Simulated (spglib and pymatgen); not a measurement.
```cif
data_Be2Ce6Cr2S14
_chemical_formula_sum 'Ce6 Be2 Cr2 S14'
_space_group_name_H-M_alt 'P63'
_space_group_IT_number 173
_space_group_name_Hall 'P 6c'
_cell_length_a 9.93436
_cell_length_b 9.93436
_cell_length_c 5.83577
_cell_angle_alpha 90.000
_cell_angle_beta 90.000
_cell_angle_gamma 120.000
loop_
_atom_site_label
_atom_site_type_symbol
_atom_site_symmetry_multiplicity
_atom_site_Wyckoff_symbol
_atom_site_fract_x
_atom_site_fract_y
_atom_site_fract_z
_atom_site_occupancy
Ce1 Ce 6 c 0.24644 0.38227 0.25018 1
Be1 Be 2 b 0.66667 0.33333 0.34003 1
Cr1 Cr 2 a 0.00000 0.00000 0.48286 1
S1 S 6 c 0.22877 0.08036 0.23127 1
S2 S 6 c 0.59059 0.10883 0.47338 1
S3 S 2 b 0.33333 0.66667 0.48099 1
```

Question: Compute the powder pattern for neutron radiation (λ = 1.5401 Å).

Answer: Simulated powder pattern, neutron, λ = 1.5401 Å (kinematic, ideal powder, no thermal factors, coherent scattering alone; the 30 strongest lines at most, above 1 %, up to 2θ = 90°):

```csv
2θ (°),I/Imax (%),hkl
17.84,63,(1 1 -2 0)
18.35,36,(1 0 -1 1)
25.70,94,(2 0 -2 1)
31.46,100,(1 2 -3 1)+(2 1 -3 1)
34.82,90,(3 0 -3 1)
35.65,53,(1 1 -2 2)
36.13,71,(2 2 -4 0)
37.19,88,(2 0 -2 2)
37.65,43,(3 1 -4 0)+(1 3 -4 0)
40.81,49,(1 3 -4 1)+(3 1 -4 1)
41.54,60,(1 2 -3 2)+(2 1 -3 2)
48.43,85,(1 4 -5 0)+(4 1 -5 0)
48.64,36,(3 2 -5 1)+(2 3 -5 1)
49.28,51,(1 3 -4 2)+(3 1 -4 2)
51.05,35,(4 1 -5 1)+(1 4 -5 1)
51.50,29,(2 0 -2 3)
54.94,71,(2 1 -3 3)+(1 2 -3 3)
55.43,43,(3 3 -6 0)
58.38,31,(1 4 -5 2)+(4 1 -5 2)
58.90,35,(2 4 -6 1)+(4 2 -6 1)
61.43,73,(1 3 -4 3)+(3 1 -4 3)
65.66,33,(4 2 -6 2)+(2 4 -6 2)
67.53,34,(2 3 -5 3)+(3 2 -5 3)
67.97,40,(5 2 -7 0)+(2 5 -7 0)
68.14,49,(3 4 -7 1)+(4 3 -7 1)
73.97,60,(1 6 -7 1)+(6 1 -7 1)
76.36,54,(2 5 -7 2)+(5 2 -7 2)
76.44,42,(3 1 -4 4)+(1 3 -4 4)
79.05,28,(1 5 -6 3)+(5 1 -6 3)
80.11,37,(1 6 -7 2)+(6 1 -7 2)
```

The structure is the DFT-relaxed one (GGA, GGA+U or r2SCAN) of Materials Project entry mp-1192206. (spglib and pymatgen; tolerance 0.01 Å.)
